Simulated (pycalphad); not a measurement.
## Effect of Cu content in Y-Cu

CALPHAD calculation (pycalphad, COST 507 light-alloy database (1999)), 1 atm. The data set is of 1999 and partly superseded. Amounts are mole fractions of atoms.

Task: One of these alloys has its liquidus at 1306 K, its solidus at 1153 K, and holds fcc 0.76, CU6Y 0.24 at 700 K. Which?
(A) Y-72.45Cu (at.%)
(B) Y-48.3Cu (at.%)
(C) Y-96.6Cu (at.%)

Result: C, Y-96.6Cu (at.%). The others: Y-48.3Cu (at.%), liquidus 1218, solidus 1070; Y-72.45Cu (at.%), liquidus 1183, solidus 1149

Database names, with the compositions (at.%) that they take in these runs: CU6Y: Cu 85-87 Y 13-15.
